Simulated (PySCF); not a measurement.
Worked example: chemical shift, span and skew from a shielding tensor

C2Br2ClF, SMILES FC(Cl)=C(Br)Br. Atoms are numbered in the order given.

```xyz
6

F     -2.3985    -0.2676     0.0000
C     -1.1579    -0.7455     0.0000
Cl    -1.0800    -2.4615     0.0000
C     -0.0787     0.0780     0.0000
Br    -0.3324     1.9462     0.0000
Br     1.6857    -0.5674     0.0000
```
Charge 0, spin multiplicity 1.

Geometry optimised at PBE-D3(BJ)/def2-SVP. This is a generated structure with no PubChem entry under its InChIKey; it may be hypothetical.

GIAO shieldings from KT2/pcSseg-1 run with PySCF, non-relativistic, no solvent. The symmetric part of the tensor of F1 has the principal values 156.2, 233.3, 239.0 ppm. The same nucleus in CFCl3 has σ = 127.1 ppm at this level (PySCF, at its B3LYP-D3(BJ)/def2-TZVP geometry). Without spin–orbit terms, shifts of atoms bonded to Cl or Br come out too high.

Task: Work out the isotropic shielding, the ¹⁹F shift against CFCl3, the span and the skew.

Result: 
σ(iso) = (σ11 + σ22 + σ33)/3 = 209.5 ppm. δ = σ(ref) − σ(iso) = 127.1 − (209.5) = -82.4 ppm.
Span Ω = σ33 − σ11 = 82.8 ppm. Skew κ = 3(σ(iso) − σ22)/Ω = -0.86. Tumbling in solution averages the tensor to δ; in a static solid the shielding alone would spread this spin-1/2 line over Ω.
